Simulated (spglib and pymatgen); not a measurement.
```
CELL_PARAMETERS angstrom
      1.99239   -13.67817     0.00000
      1.99239    13.67817     0.00000
      0.00000     0.00000     5.71117
ATOMIC_POSITIONS crystal
  Eu 0.71480 0.28520 0.75000
  Eu 0.28520 0.71480 0.25000
  Eu 0.55420 0.44580 0.25000
  Eu 0.44580 0.55420 0.75000
  Ta 0.15930 0.84070 0.25000
  Ta 0.84070 0.15930 0.75000
  Ta 0.05430 0.94570 0.75000
  Ta 0.94570 0.05430 0.25000
  O  0.20800 0.79200 0.49050
  O  0.79200 0.20800 0.50950
  O  0.79200 0.20800 0.99050
  O  0.20800 0.79200 0.00950
  O  0.65050 0.34950 0.25000
  O  0.34950 0.65050 0.75000
  O  0.10020 0.89980 0.49060
  O  0.89980 0.10020 0.50940
  O  0.89980 0.10020 0.99060
  O  0.10020 0.89980 0.00940
  O  0.54640 0.45360 0.75000
  O  0.45360 0.54640 0.25000
  O  0.00000 0.00000 0.50000
  O  0.00000 0.00000 0.00000
```

Task: Give it as an XYZ file.

Result: 
```xyz
22
Lattice="1.9924 -13.6782 0.0000 1.9924 13.6782 0.0000 0.0000 0.0000 5.7112" Properties=species:S:1:pos:R:3 pbc="T T T"
Eu     1.9924    -5.8761     4.2834
Eu     1.9924     5.8761     1.4278
Eu     1.9924    -1.4827     1.4278
Eu     1.9924     1.4827     4.2834
Ta     1.9924     9.3203     1.4278
Ta     1.9924    -9.3203     4.2834
Ta     1.9924    12.1927     4.2834
Ta     1.9924   -12.1927     1.4278
O      1.9924     7.9881     2.8013
O      1.9924    -7.9881     2.9098
O      1.9924    -7.9881     5.6569
O      1.9924     7.9881     0.0543
O      1.9924    -4.1171     1.4278
O      1.9924     4.1171     4.2834
O      1.9924    10.9371     2.8019
O      1.9924   -10.9371     2.9093
O      1.9924   -10.9371     5.6575
O      1.9924    10.9371     0.0537
O      1.9924    -1.2693     4.2834
O      1.9924     1.2693     1.4278
O      0.0000     0.0000     2.8556
O      0.0000     0.0000     0.0000
```

Coordinates from mp-1191288 of the Materials Project (computed, not measured). Analysis: spglib and pymatgen, 0.01 Å.
